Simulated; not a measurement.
# Input and output of a self-consistent single point for a (001) slab of BaTiO3 (cut from a parent of space group no. 99; 10 atoms in the cell)

Computed with PBE, PAW files (plane waves).

This input was run:

Input for the program:
```yaml
crystal:
  lattice:
    - [3.990380, 0.000000, 0.000000]
    - [0.000000, 3.990380, 0.000000]
    - [0.000000, 0.000000, 22.363500]
  atoms:
    - { symbol: Ba, position_ang: [2.017815, 2.033254, 8.134007] }
    - { symbol: Ba, position_ang: [2.013107, 1.964843, 12.235719] }
    - { symbol: Ti, position_ang: [-0.002989, -0.016624, 10.369508] }
    - { symbol: Ti, position_ang: [0.042825, -0.011237, 14.419895] }
    - { symbol: O, position_ang: [-0.088024, 2.143700, 10.010976] }
    - { symbol: O, position_ang: [2.043254, -0.039221, 10.024573] }
    - { symbol: O, position_ang: [-0.015183, -0.067677, 8.035653] }
    - { symbol: O, position_ang: [-0.078539, 2.038382, 14.243895] }
    - { symbol: O, position_ang: [2.048857, 0.021121, 14.246914] }
    - { symbol: O, position_ang: [-0.000363, -0.085785, 12.044735] }
basis:
  ecutwfc: 420.0 eV
kpoints:
  mp_grid: { grid: [7, 7, 1] }
hamiltonian:
  xc: pbe
  pseudopotentials: { paw: { folder: ./paw }, kind: paw }
efield:
  axis: 3
  dipole_correction: true
scf:
  occupations: { method: methfessel_paxton, width: 0.1 eV }
output:
  forces: true
  eigenvalues: true
```

Output (repeated stretches shortened):

```
WARN dft: RAYON_NUM_THREADS=1 ignored (pool sized by the plan → 1); use --threads N
Pseudopotentials: kind: paw
Pseudopotential: Ba, paw, valence charge 10
Pseudopotential: Ti, paw, valence charge 12
Pseudopotential: O, paw, valence charge 6
Crystal: 10 atoms, lattice volume = 356.097 Å³
Basis set: ecut = 420 eV, 6971 PW (Γ), exchange–correlation on 54×54×300 points (8 copies of the dense FFT grid, shifted against one another)
Bands: 50, of which v1, the nominal top of the filled ones, is band 40 counted from 1 (39 counted from 0)
Symmetry: 1 space group operations
Space group: P1 (ITA 1), of the structure as read, at distance tolerance 7.1e-5 Å
k-points: 25 of 49 (time reversal used)
Initial density: superposition of atomic densities (neutral atoms: chi_scale 0, normalization atom)
Initial wavefunctions: pseudopotential atomic-orbital guess
Eigensolver: davidson
Functional: x = pbe(κ = 0.804, μ = 0.2195149727645171), c = pbe(β = 0.06672455060314922)
SCF iter   1: F=—  HF=-20332.119362 eV  |F-HF|=—  |Δ(HF+E_count)|=         —  Δρ=1.22e-1  dr2=7.04e1  ethr=3.10e-3  p=-0.000 e·Å  D=-2.78e-7 V/Å  ΔV_dip=0.00 eV  dr2_dipole=2.37e0  V_vac-E_F(+/−)=9.77/9.77 eV  ⟨swp⟩=12.1  Hψ=6536  notcnv=0
all-band conjugate gradients solve this SCF's bands
efield: sawtooth ramp at fractional position 0.9521 (placed from the atoms, in the widest stretch of the axis that holds none …
preconditioner: auto → Resta (q_TF=auto, 2.127 Å⁻¹)
SCF iter   2: F=—  HF=-20369.090148 eV  |F-HF|=—  |Δ(HF+E_count)|=    3.70e1  S|Δr|=    0.00e0  Δρ=3.20e-1  dr2=1.78e3  ethr=3.10e-3  p=0.689 e·Å  D=3.50e-1 V/Å  ΔV_dip=-7.83 eV  dr2_dipole=6.18e2  V_vac-E_F(+/−)=2.32/10.15 eV  ⟨swp⟩=9.3  Hψ=5162  [...]
   [... lines left out ...]
SCF iter  26: F=—  HF=-20314.875502 eV  |F-HF|=—  |Δ(HF+E_count)|=   1.35e-4  S|Δr|=    0.00e0  Δρ=1.54e-5  dr2=2.56e-6  ethr=1.15e-7  p=0.100 e·Å  D=5.06e-2 V/Å  ΔV_dip=-1.13 eV  dr2_dipole=8.38e-7  V_vac-E_F(+/−)=2.60/3.73 eV  ⟨swp⟩=1.7  Hψ=1229  [...]
SCF iter  27: F=—  HF=-20314.875503 eV  |F-HF|=—  |Δ(HF+E_count)|=   6.45e-7  S|Δr|=    0.00e0  Δρ=1.02e-5  dr2=1.36e-6  ethr=3.21e-9  p=0.100 e·Å  D=5.06e-2 V/Å  ΔV_dip=-1.13 eV  dr2_dipole=4.76e-7  V_vac-E_F(+/−)=2.60/3.73 eV  ⟨swp⟩=1.9  Hψ=1399  [...]
SCF iter  28: F=—  HF=-20314.875503 eV  |F-HF|=—  |Δ(HF+E_count)|=   2.05e-7  S|Δr|=    0.00e0  Δρ=3.49e-6  dr2=1.30e-7  ethr=1.70e-9  p=0.100 e·Å  D=5.06e-2 V/Å  ΔV_dip=-1.13 eV  dr2_dipole=4.25e-8  V_vac-E_F(+/−)=2.60/3.73 eV  ⟨swp⟩=1.2  Hψ=1190  [...]
SCF iter  29: F=-20314.875503 eV  HF=-20314.875503 eV  |F-HF|=1.18e-8  |Δ(HF+E_count)|=   1.29e-8  S|Δr|=    0.00e0  Δρ=8.90e-7  dr2=4.06e-9  ethr=1.25e-10  p=0.100 e·Å  D=5.06e-2 V/Å  ΔV_dip=-1.13 eV  dr2_dipole=1.16e-9  V_vac-E_F(+/−)=2.60/3.73 eV [...]
SCF 1 converged in 29 iterations: F = -20314.875503 eV  dr2 = 4.06e-9
SCF converged after 29 iterations
Stability not checked (fill_not_monotonic)
Free energy (F): -20314.875503 eV
Harris-Foulkes:  -20314.875503 eV  (|F-HF|=1.18e-8)
Internal energy: -20314.875236 eV  (E = F + TS)
E sigma→0 (E₀):  -20314.875436 eV
Entropy (-TS):   -0.000267 eV (-0.027 meV/atom)
Fermi energy:    2.106418 eV
Dipole field:    D = 0.050579 V/Å  (p = 0.099534 e·Å, saw-weighted, corrected)
Work function:   Φ+ = 2.6024 eV   Φ− = 3.7335 eV
Levels:          The Fermi level and band energies are counted from a zero that moves with the ramp; work functions are not
--- Per-component energies (eV) ---
  E_band       = -1030.821845
  E_kinetic    = 1884.153096
  E_local      = -59660.348374  (includes V_loc(G=0)·N_el)
  E_nonlocal   = 616.832067
  E_hartree    = 28954.660241
  E_xc         = -1060.743924
  E_vxc        = -1098.389763  (∫ρ·V_xc dr)
  E_paw        = -13444.893195  (= ΣΔE_a)
  E_vpaw       = -681.658604  (= ΣTr[D̂ρ^β])
  E_aug_tail   = 0.004404  (compensation charges beyond the density's cutoff)
  E_efield     = 0.002517  (sawtooth field / dipole correction)
  E_vefield    = -0.732840  (∫n·V_field dr)
  E_ewald      = 22395.457932
  E_smearing   = -0.000267  (= −TS)
  E_closure    = -0.000000  (closes the sum)
  Σ components = -20314.875503   (vs F -20314.875503, Δ=0.00e0)
--- Forces (eV/Å), atoms counted from 1 ---
  atom   1  Ba    -0.09091930    -0.04489909    -0.25345023
  atom   2  Ba    -0.02301829     0.16658530    -0.03364306
  atom   3  Ti    -0.10048322    -0.19309279    -8.34498552
  atom   4  Ti    -0.17168854    -0.45632901    -2.89226996
  atom   5  O      0.67212219    -1.57872816     1.63653158
  atom   6  O     -0.76639105     0.94396766     1.69283035
  atom   7  O      0.17519153     0.47477275     0.11028989
  atom   8  O      0.71650099     0.06920498     0.90982279
  atom   9  O     -0.65037086     0.08054475     0.92644283
  atom  10  O      0.23905529     0.53797931     6.24845696
  max |Σ_I F_I| component: 2.56e-5 eV/Å
--- Band table (eV; the first three rows and the last of 25) ---
  k-point 0: bands = ["-56.6531", "-54.9368", "-33.0186", "-32.7929", "-32.7820", "-31.5717", "-31.1960", "-31.1318", "-24.5292", "-23.3156", "-16.5251", "-16.2466", "-15.8060", "-15.4253", "-14.6768", "-12.8234", "-9.7066", "-9.6942", "-9.4931", [...]
  k-point 1: bands = ["-56.6529", "-54.9366", "-33.0183", "-32.8006", "-32.7826", "-31.5711", "-31.2053", "-31.1315", "-24.5119", "-23.3005", "-16.4905", "-16.2484", "-15.7903", "-15.3616", "-14.6805", "-12.8806", "-9.6977", "-9.6700", "-9.5070", [...]
  k-point 2: bands = ["-56.6527", "-54.9363", "-33.0174", "-32.8194", "-32.7824", "-31.5696", "-31.2261", "-31.1307", "-24.4725", "-23.2660", "-16.5124", "-16.1673", "-15.7365", "-15.2169", "-14.6869", "-13.0010", "-9.6986", "-9.5870", "-9.5402", [...]
  k-point 24: bands = ["-56.6524", "-54.9358", "-33.0166", "-32.8281", "-32.7970", "-31.5680", "-31.2036", "-31.1783", "-24.4269", "-23.2243", "-16.5375", "-16.0130", "-15.6368", "-15.1139", "-14.5937", "-13.0625", "-9.8329", "-9.6546", "-9.5879", [...]
```

The run converged in 29 iterations.

The starting cell comes from a database of computed structures (which also holds hypothetical and non-ambient phases and stackings), without a prior relaxation at this level. The slab is cut from that crystal, and its faces are unrelaxed. Its atoms were displaced at random. Spin polarisation is off, so a magnetic state, if there is one, cannot be reached. Forces in this geometry exceed 1 eV/Å.

Cost on one core of a shared machine: roughly 3 min.
